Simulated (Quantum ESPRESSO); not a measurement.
Worked example: self-consistent single point of ZnF₂ (P1, 6 atoms in the cell) in Quantum ESPRESSO.

Method of the run: PBE, PseudoDojo standard norm-conserving (PBE) pseudopotentials (plane waves; Quantum ESPRESSO).

The change in words: atoms moved at random. Reference geometry:
```xyz
6
Lattice="4.7000 0.0000 0.0000 0.0000 4.7000 0.0000 0.0000 0.0000 3.1300" Properties=species:S:1:pos:R:3 pbc="T T T"
Zn     0.0000     0.0000     0.0000
Zn     2.3500     2.3500     1.5650
F      1.4241     1.4241     0.0000
F      3.7741     0.9259     1.5650
F      0.9259     3.7741     1.5650
F      3.2759     3.2759     0.0000
```

Reference input (self-consistent single point, DFT, PBE, plane waves, PseudoDojo standard norm-conserving (PBE) pseudopotentials): ecutwfc = 85 Ry; occupations = smearing; smearing = fd; degauss = 0.000734986 Ry; potentials = {Zn: Zn.upf, F: F.upf}; K_POINTS = automatic 5 5 7 0 0 0; conv_thr = 1e-10 Ry; mixing_beta = 0.3. This run's input differs from it in these lines:

```diff
@@ -25,8 +25,8 @@
 ATOMIC_POSITIONS crystal
-Zn    0.00000000    0.00000000    0.00000000
-Zn    0.50000000    0.50000000    0.50000000
-F     0.30300000    0.30300000    0.00000000
-F     0.80300000    0.19700000    0.50000000
-F     0.19700000    0.80300000    0.50000000
-F     0.69700000    0.69700000    0.00000000
+Zn   -0.00883500   -0.00268300   -0.00803400
+Zn    0.49335200    0.49787900    0.50585200
+F     0.30354000    0.29960800    0.01316500
+F     0.80643300    0.19640100    0.51368300
+F     0.20473500    0.80979800    0.48864700
+F     0.70077500    0.69899600   -0.01331400
 K_POINTS automatic
```

Log, with long lists cut:

```
     Self-consistent Calculation

     iteration #  1     ecut=    85.00 Ry     beta= 0.30

     Threshold (ethr) on eigenvalues was too large:
     Diagonalizing with lowered threshold

     total energy              =   -1033.67963526 Ry
     estimated scf accuracy    <       0.61648950 Ry

     iteration #  2     ecut=    85.00 Ry     beta= 0.30

     total energy              =   -1033.73378094 Ry
     estimated scf accuracy    <       0.05845683 Ry

     iteration #  3     ecut=    85.00 Ry     beta= 0.30

     total energy              =   -1033.73833126 Ry
     estimated scf accuracy    <       0.01269244 Ry

   [... 9 blocks of this kind left out ...]

     iteration # 13     ecut=    85.00 Ry     beta= 0.30

     total energy              =   -1033.73926502 Ry
     estimated scf accuracy    <          1.2E-10 Ry

     iteration # 14     ecut=    85.00 Ry     beta= 0.30
     End of self-consistent calculation

     the Fermi energy is     8.5956 ev

!    total energy              =   -1033.73926502 Ry
     estimated scf accuracy    <          1.4E-12 Ry
     smearing contrib. (-TS)   =       0.00000000 Ry
     internal energy E=F+TS    =   -1033.73926502 Ry

     convergence has been achieved in  14 iterations

     Forces acting on atoms (cartesian axes, Ry/au):

     atom    1 type  1   force =     0.01737716    0.00389872    0.01181511
     atom    2 type  1   force =     0.00575720   -0.00072955   -0.00329556
     atom    3 type  2   force =    -0.00037314    0.00175639   -0.00445204
     atom    4 type  2   force =    -0.00955376    0.01063220   -0.01397733
     atom    5 type  2   force =    -0.00284458   -0.00195290    0.00158766
     atom    6 type  2   force =    -0.01036288   -0.01360485    0.00832216

     Total force =     0.036058     Total SCF correction =     0.000004

          total   stress  (Ry/bohr**3)                   (kbar)     P=       59.40
   0.00038164   0.00002104   0.00004707           56.14        3.10        6.92
   0.00002104   0.00040260  -0.00001576            3.10       59.22       -2.32
   0.00004707  -0.00001576   0.00042724            6.92       -2.32       62.85

   JOB DONE.
```

The run converged in 14 iterations. Against the reference run the free energy goes up by 6.6 meV/atom, the pressure goes from 5.69 to 5.94 GPa, the largest force goes from 0.009 to 0.549 eV/Å and the gap on the mesh goes from 3.719 to 3.682 eV.

The starting cell has typed, rounded lattice constants, without a prior relaxation at this level. For this run, on top of that: atoms moved at random. With a pressure of about 6 GPa the cell is away from its equilibrium volume at this level.

Cost on one core of a shared machine: roughly 7 min.
